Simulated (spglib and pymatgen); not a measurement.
## Ce3Ga2 in P4₂/mnm

```cif
data_Ce12Ga8
_chemical_formula_sum 'Ce12 Ga8'
_space_group_name_H-M_alt 'P42/mnm'
_space_group_IT_number 136
_space_group_name_Hall '-P 4n 2n'
_cell_length_a 8.39397
_cell_length_b 8.39397
_cell_length_c 7.19072
_cell_angle_alpha 90.000
_cell_angle_beta 90.000
_cell_angle_gamma 90.000
loop_
_atom_site_label
_atom_site_type_symbol
_atom_site_symmetry_multiplicity
_atom_site_Wyckoff_symbol
_atom_site_fract_x
_atom_site_fract_y
_atom_site_fract_z
_atom_site_occupancy
Ce1 Ce 4 d 0.00000 0.50000 0.25000 1
Ce2 Ce 4 f 0.34298 0.34298 0.00000 1
Ce3 Ce 4 g 0.30413 0.30413 0.50000 1
Ga1 Ga 8 j 0.12003 0.12003 0.20202 1
```

Task: Do the factor-group analysis of the Γ-point phonons.

Result: Point group 4/mmm, 20 atoms in the primitive cell, 60 modes. Γ = 4A1g + 3A2g + 4B1g + 5B2g + 7Eg + 2A1u + 5A2u + 4B1u + B2u + 9Eu. Acoustic: A2u + Eu. IR active: 4A2u + 8Eu. Raman active: 4A1g + 4B1g + 5B2g + 7Eg. Silent: 3A2g + 2A1u + 4B1u + B2u. (Labels as in phonopy's character tables, standard setting.)

Task: Which tensor components does the point group allow?

Result: 
```
Quantity                                                                               Result
------------------------  -------------------------------------------------------------------
Point group                                                                             4/mmm
Centre of inversion                                                                       yes
Chiral (Sohncke) group                                                                     no
Spontaneous polarisation                                                            forbidden
Dielectric tensor                                       2 independent; non-zero ε11, ε22, ε33
Piezoelectric tensor                                                                 all zero
Elastic tensor            6 independent; non-zero C11, C12, C13, C22, C23, C33, C44, C55, C66
```

(Cartesian frame: a along x, b in the xy plane; Voigt indices.)

The structure is the DFT-relaxed one (GGA, GGA+U or r2SCAN) of Materials Project entry mp-1106087. (spglib and pymatgen; tolerance 0.01 Å.)
